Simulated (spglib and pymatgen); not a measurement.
Space group P6/mmm (No. 191); a = 4.146 Å, b = 4.146 Å, c = 4.064 Å, α = 90.00°, β = 90.00°, γ = 120.00°

```tsv
atom	site	symmetry	x	y	z
Er	1a	6/mmm	0.0000	0.0000	0.0000
Ga	2d	-6m2	0.3333	0.6667	0.5000
```

Problem. List the strongest reflections for Ag Kα radiation (λ = 0.560885 Å).

Solution. Simulated powder pattern, Ag Kα, λ = 0.560885 Å (kinematic, ideal powder, no thermal factors, no anomalous dispersion; the 30 strongest lines at most, above 1 %, up to 2θ = 30°):

```tsv
2θ (°)	d (Å)	I/Imax (%)	hkl
8.96	3.590	15	(1 0 -1 0)
11.96	2.691	100	(1 0 -1 1)
15.55	2.073	43	(1 1 -2 0)
15.87	2.032	14	(0002)
17.97	1.795	2.7	(2 0 -2 0)
18.25	1.768	5.2	(1 0 -1 2)
19.67	1.642	26	(2 0 -2 1)
22.29	1.451	31	(1 1 -2 2)
23.85	1.357	2.5	(2 1 -3 0)
24.06	1.345	2.4	(2 0 -2 2)
25.17	1.287	25	(2 1 -3 1)
25.57	1.267	12	(1 0 -1 3)
27.10	1.197	8.2	(3 0 -3 0)
28.78	1.129	2.8	(2 1 -3 2)
```

The structure is the DFT-relaxed one (GGA, GGA+U or r2SCAN) of Materials Project entry mp-2422. Worked out with spglib and pymatgen to 0.01 Å.
